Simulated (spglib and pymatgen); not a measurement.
Space group P6₃/mmc (No. 194); a = b = 4.7107 Å, c = 7.7984 Å, α = β = 90.00°, γ = 120.00°

```csv
atom,site,symmetry,x,y,z
Pr,2a,-3m.,0.0000,0.0000,0.0000
Zn,2d,-6m2,0.6667,0.3333,0.2500
In,2c,-6m2,0.3333,0.6667,0.2500
```

Question: What layers does a cut along (100) meet, and what is the surface unit cell?

Answer: Surface mesh 4.711 Å × 7.798 Å, angle 90.0°, area 36.74 Å². The stacking repeats (up to a lateral shift) every 4.080 Å. Layers (atoms within 0.1 Å grouped), per mesh:

```tsv
layer	height (Å)	atoms	gap to next (Å)
1	0.00	In Zn	1.36
2	1.36	In Zn	1.36
3	2.72	Pr2	1.36
```

Structure: Materials Project mp-1018952, relaxed with DFT. By spglib and pymatgen, symprec 0.01 Å.
